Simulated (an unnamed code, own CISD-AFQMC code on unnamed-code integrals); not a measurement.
HGa, SMILES `[GaH]` (lower singlet) (charge 0, multiplicity 1). This singlet lies 2.07 eV below the relaxed triplet at the level composite: frozen-core CCSD(T) with HF/cc-pV5Z and the correlation energy extrapolated as X^-3 from cc-pVQZ and cc-pV5Z, plus CCSDT(Q) minus CCSD(T) in cc-pVTZ // B3LYP-D3(BJ)/def2-TZVP (unnamed code).

Cartesian coordinates (Å):
```xyz
2

Ga     0.8445     0.0000     0.0000
H     -0.8445     0.0000     0.0000
```
Charge 0, multiplicity 1.

Frozen-core energies in cc-pVDZ from the unnamed code at a geometry from B3LYP-D3(BJ)/def2-TZVP; the HF reference has <S^2> = 0.00 and the T1 diagnostic is 0.008.

| level | energy (Ha) |
|---|---|
| HF | -1923.76663 |
| MP2 | -1923.83329 |
| CCSD | -1923.85421 |

### Question
Estimate the energies of CCSD(T), CCSDT, CCSDT(Q), phaseless AFQMC, CISD trial (own CISD-AFQMC code on the unnamed code integrals; ±0.06 mHa) and CCSDTQ, and give each level's difference from CCSDTQ.

### Answer

```
level                                                                             energy (Ha)  difference from CCSDTQ (mHa)
--------------------------------------------------------------------------------  -----------  ----------------------------
MP2                                                                               -1923.83329                         23.42
CCSD                                                                              -1923.85421                          2.50
CCSD(T)                                                                           -1923.85645                          0.26
CCSDT                                                                             -1923.85668                          0.03
CCSDT(Q)                                                                          -1923.85670                          0.01
phaseless AFQMC, CISD trial (own CISD-AFQMC code on the unnamed code integrals; ±0.06 mHa)  -1923.85667                          0.04
CCSDTQ                                                                            -1923.85671                          0.00
```
